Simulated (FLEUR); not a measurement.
FLEUR run on MgB2 (P1, 3 atoms in the cell): self-consistent single point.

Computed with PBE, all-electron FLAPW (FLEUR), scalar-relativistic valence in FLEUR.

The change in words: atoms moved at random. Reference geometry:
```xyz
3
Lattice="1.5450 -2.6760 0.0000 1.5450 2.6760 0.0000 0.0000 0.0000 3.5200" Properties=species:S:1:pos:R:3 pbc="T T T"
Mg     0.0000     0.0000     0.0000
B      1.5450     0.8920     1.7600
B      1.5450    -0.8920     1.7600
```

Reference input (self-consistent single point, DFT, PBE, all-electron FLAPW (FLEUR), scalar-relativistic valence): Kmax = 4.5 1/bohr; GmaxXC = 22.5 1/bohr; xcFunctional = pbe; jspins = 1; l_soc = F; mode = hist; fermiSmearingEnergy = 0.00183747 Htr; mesh (inpgen div1-3) = 12 12 9; inpgen gamma flag = true; Gmax = 22.5 1/bohr; numbands = 0; maxIterBroyd = 40. This run's input differs from it in these lines:

```diff
@@ -3,4 +3,4 @@
 &input film=f /
-2.9196268638 -5.0569420673 0.0000000000
-2.9196268638 5.0569420673 0.0000000000
+2.9196265910 -5.0569415948 0.0000000000
+2.9196265910 5.0569415948 0.0000000000
 0.0000000000 0.0000000000 6.6518359587
@@ -10,5 +10,5 @@
 3
-12 -0.0000000000 -0.0000000000 -0.0000000000
-5 0.3333333333 0.6666666667 0.5000000000
-5 0.6666666667 0.3333333333 0.5000000000
+12 0.0054980000 0.0040930000 0.0008620000
+5 0.3232820000 0.6524770000 0.4961630000
+5 0.6712210000 0.3434300000 0.5029750000
 
@@ -44,4 +44,4 @@
          <bravaisMatrix>
-            <row-1>    2.9196268638000000    -5.0569420672999996     0.0000000000000000</row-1>
-            <row-2>    2.9196268638000000     5.0569420672999996     0.0000000000000000</row-2>
+            <row-1>    2.9196265910000001    -5.0569415947999996     0.0000000000000000</row-1>
+            <row-2>    2.9196265910000001     5.0569415947999996     0.0000000000000000</row-2>
             <row-3>    0.0000000000000000     0.0000000000000000     6.6518359587000004</row-3>
@@ -82,3 +82,3 @@
       <atomGroup species="Magnesium (Mg)">
-         <relPos label="                   1">.0000000000 .0000000000 .0000000000</relPos>
+         <relPos label="                   1">.0054980000 .0040930000 .0008620000</relPos>
          <force calculate="T" relaxXYZ="TTT"/>
@@ -86,4 +86,7 @@
       <atomGroup species="Boron (B)">
-         <relPos label="                   2">1.000/3.000 -1.000/3.000 1.000/2.000</relPos>
-         <relPos label="                   3">-1.000/3.000 1.000/3.000 1.000/2.000</relPos>
+         <relPos label="                   2">.3232820000 -.3475230000 .4961630000</relPos>
+         <force calculate="T" relaxXYZ="TTT"/>
+      </atomGroup>
+      <atomGroup species="Boron (B)">
+         <relPos label="                   3">-.3287790000 .3434300000 -.4970250000</relPos>
          <force calculate="T" relaxXYZ="TTT"/>
```

The program printed (abridged):

```
 Iteration:     1   Distance:      15.80810858 me/bohr^3
 Iteration:     2   Distance:      14.60128685 me/bohr^3
 Iteration:     3   Distance:       5.01192252 me/bohr^3
 Iteration:     4   Distance:       4.50207688 me/bohr^3
 Iteration:     5   Distance:       0.99114471 me/bohr^3
   [... 8 lines left out ...]
 Iteration:    14   Distance:       0.00012694 me/bohr^3
 Iteration:    15   Distance:       0.00002131 me/bohr^3
 Iteration:    16   Distance:       0.00001756 me/bohr^3
 Iteration:    17   Distance:       0.00000463 me/bohr^3
 Reset of history
 Run finished successfully
 Stop message:
   Structural relaxation: new displacements generated

[file out, last iteration]
             iter=     18
[...]
          total density-effective poten   -3.7769291998E+02
          total charge density-energy d   -2.4648650478E+01
 Updated energy parameters for spin:           1
[...]
 fermi energy and band-weighting factors:

[...]
FERMIE:
          first approx. to ef    (T=0)  :   0.276262 htr   (energy of the highest occ. eigenvalue)
          number of occ. states  (T=0)  :       5198
          first approx. to seigv (T=0)  : -11.781678 htr
          sum of weights of occ. states :   8.000000
          sum of semicore charge        :   0.000000 e
FERHIS:  Fermi-Energy by histogram:
          bandgap                     :   0.000033 htr
   [... lines left out ...]
          charge neutrality (T=0)     :   0.000000    (zero if the highest occ. eigenvalue is "entirely" occupied)
     EF_NEWTON:  Adjust Fermi-Energy by Newton-Method.
 Direct bandgap for spin            1 :    1.1336458206423927E-002  Htr
 ---->    free energy=                      -250.0474796767 htr
   [... lines left out ...]
 TOTAL FORCE FOR ATOM TYPE=  1  X=  0.028   Y= -0.007   Z=  0.006
                       FX_TOT=-0.000709 FY_TOT= 0.000486 FZ_TOT=-0.000375
 TOTAL FORCE FOR ATOM TYPE=  2  X= -0.071   Y= -3.392   Z=  3.300
                       FX_TOT= 0.007331 FY_TOT= 0.001828 FZ_TOT= 0.004644
 TOTAL FORCE FOR ATOM TYPE=  3  X=  0.043   Y=  3.399   Z= -3.306
                       FX_TOT=-0.005320 FY_TOT=-0.002216 FZ_TOT=-0.004055
```

The run converged in 17 iterations. FLEUR gives forces in its relaxation mode, with a further iteration, so its stop message speaks of a relaxation. Against the reference run the free energy goes up by 5.4 meV/atom and the largest force goes from 0.000 to 0.456 eV/Å.

The starting cell has typed, rounded lattice constants, without a prior relaxation at this level. For this run, on top of that: atoms moved at random. Values depend on the basis (sphere radii, cutoffs, local orbitals), which need not be converged. The log's line on a gap gives a spacing of levels on this mesh, which the program prints for metals too.

Cost on one core of a shared machine: roughly 20 min.
